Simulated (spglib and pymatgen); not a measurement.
TbFeC₂ in Amm2

Space group Amm2 (No. 38); a = 3.644 Å, b = 4.538 Å, c = 5.973 Å, α = β = γ = 90.00°

| atom | site | symmetry | x | y | z |
|---|---|---|---|---|---|
| Tb | 2a | mm2 | 0.0000 | 0.0000 | 0.9916 |
| Fe | 2b | mm2 | 0.5000 | 0.5000 | 0.8916 |
| C | 4e | m.. | 0.5000 | 0.3450 | 0.2009 |

Problem. Generate every atomic position in the conventional cell.

Solution. 8 atoms, in fractional coordinates:

```
atom       x       y       z
----  ------  ------  ------
Tb    0.0000  0.0000  0.9916
Tb    0.0000  0.5000  0.4916
Fe    0.5000  0.0000  0.3916
Fe    0.5000  0.5000  0.8916
C     0.5000  0.1550  0.7009
C     0.5000  0.3450  0.2009
C     0.5000  0.6550  0.2009
C     0.5000  0.8450  0.7009
```

Coordinates from mp-999122 of the Materials Project (computed, not measured). Worked out with spglib and pymatgen to 0.01 Å.
